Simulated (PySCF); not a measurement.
Gas-phase reaction: C₆H₆ + 3 C₂H₆ → 6 C₂H₄

Computed with PySCF and rigid-rotor harmonic-oscillator thermochemistry at 1 bar. The comparison is the NASA 1993 polynomial table, which mixes measured and estimated data. † marks an energy on the PBE0/def2-TZVP geometry and frequencies. MP2 and CCSD(T) freeze the core. All species are closed-shell singlets. MP2 isn't extrapolated to the basis-set limit. CCSD(T) isn't extrapolated to the basis-set limit.

Levels: a) r2SCAN/def2-TZVP†; b) LDA/def2-TZVP†; c) CCSD(T)/def2-SVP†; d) MP2/def2-SVP†.

### Question
Order the levels by the distance of their ΔH°(298 K) from the table for this reaction, closest first.

### Answer
c (+24 kJ), a (+54 kJ), d (+98 kJ), b (+162 kJ)

The table gives 484 kJ. The order holds for this reaction alone, and for the 1993 entries, some of which have been revised since.
